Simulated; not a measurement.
Input and output of a relaxation of cell and atoms for InAs (F-43m, 2 atoms in the cell).

Computed with LDA (PW92), PAW files made with PBE (plane waves).

The change in words: atoms on their sites; basis.ecutwfc: 420 eV → 210 eV; relax: default → cell and atoms. Reference geometry:
```
InAs
1.0
    0.00000     3.02091     3.02091
    3.02091     0.00000     3.02091
    3.02091     3.02091     0.00000
In As
1 1
Direct
  0.00478   0.00478   0.00478
  0.25000   0.25000   0.25000
```

Reference input (self-consistent single point, DFT, LDA (PW92), plane waves, PAW files made with PBE): basis.ecutwfc = 420 eV; kpoints.mp_grid.grid = 7 7 7; hamiltonian.xc = lda; hamiltonian.pseudopotentials = {kind: paw} (the program's default PAW files); scf.occupations.method = fermi_dirac; scf.occupations.width = 0.05 eV. This run's input differs from it in these lines:

Input for the program:
```diff
@@ -6,6 +6,6 @@
   atoms:
-    - { symbol: In, position: [0.004778, 0.004778, 0.004778] }
+    - { symbol: In, position: [0.000000, 0.000000, 0.000000] }
     - { symbol: As, position: [0.250000, 0.250000, 0.250000] }
 basis:
-  ecutwfc: 420.0 eV
+  ecutwfc: 210.0 eV
 kpoints:
@@ -17,2 +17,4 @@
   occupations: { method: fermi_dirac, width: 0.05 eV }
+relax:
+  cell: {}
 output:
```

Output (repeated stretches shortened):

```
   [... SCF lines of the steps left out ...]
relax step   1: F+E_penalty+E_count = -10224.34730378 eV  Δ(F+E_penalty+E_count) = +0.000e0 eV  max|allowed force component| = 1.041e-16 eV/Å  Δτ_max = 0.0000 Å  P = +1.600 GPa  Ω = 55.137 Å³  (8 SCF iters, dr2 threshold 1.00e-7 eV, accepted)
relax step   2: F+E_penalty+E_count = -10222.82591440 eV  Δ(F+E_penalty+E_count) = +1.521e0 eV  max|allowed force component| = 2.241e-17 eV/Å  Δτ_max = 0.0000 Å  P = -18.030 GPa  Ω = 57.173 Å³  energy of the carried Pulay correction = -1.416e0 eV  [...]
   [... lines left out ...]
relax step 120: F+E_penalty+E_count = -10224.52086188 eV  Δ(F+E_penalty+E_count) = -8.377e-3 eV  max|allowed force component| = 4.286e-17 eV/Å  Δτ_max = 0.0000 Å  P = -0.000 GPa  Ω = 55.765 Å³  energy of the carried Pulay correction = +8.372e-3 eV  [...]
relax step 121: F+E_penalty+E_count = -10224.52086188 eV  Δ(F+E_penalty+E_count) = +3.638e-12 eV  max|allowed force component| = 6.122e-17 eV/Å  Δτ_max = 0.0000 Å  P = -0.134 GPa  Ω = 55.765 Å³  stress off target by 1.34e-1 GPa  SCF on the basis [...]
basis re-selected at this cell: Δ(F+E_penalty+E_count) = +3.638e-12 eV, ΔP = -0.134 GPa vs the last step
   [... lines left out ...]
Free energy (F): -10224.520862 eV
Fermi energy:    7.220970 eV
Error: variable-cell relaxation did not converge after 121 `relax_step` rows, as none of its last 58 fresh-basis SCF(s) at a relaxed cell met both thresholds with a finite energy. The last misses `relax.cell.stress_tol`: largest allowed force component 6.12e-17 eV/Å (`relax.f_tol` 1.00e-2 eV/Å), stress off the target on the free part of the cell 1.34e-1 GPa (`relax.cell.stress_tol` 5.00e-2 GPa), F+E_penalty+E_count -10224.52086188 eV. The closest is row 27, whose structure comes with this error. Larger ratio of force or stress to its threshold at each such SCF whose figures are numbers: 20.974, 10.276, 3.245, 4.160, 4.760, 5.625, 5.906, 6.995, 8.302, 6.451, 1.505, 1.899, 2.350, [...]
   [... lines left out ...]
to start a new deck from the relaxed geometry:
  cell:  # Å, volume = 55.8035 Å³
    - [-8.609634253993132e-33, 3.0330331359294624, 3.0330331359294624]
    - [3.0330331359294624, -2.6882307399349787e-33, 3.0330331359294624]
    - [3.0330331359294624, 3.0330331359294624, -2.4990833354586627e-32]
  atoms:
    - { symbol: In, position: [-3.602061691936498e-33, 4.452105749030656e-33, 8.76607933878351e-33] }
    - { symbol: As, position: [0.25, 0.25, 0.25] }
```

The relaxation ended unconverged. 

The starting cell has typed, rounded lattice constants, without a prior relaxation at this level. Its lattice was rescaled by up to half a per cent. The cutoff lies below the one recommended for these files.

Cost on one core of a shared machine: roughly 90 s.
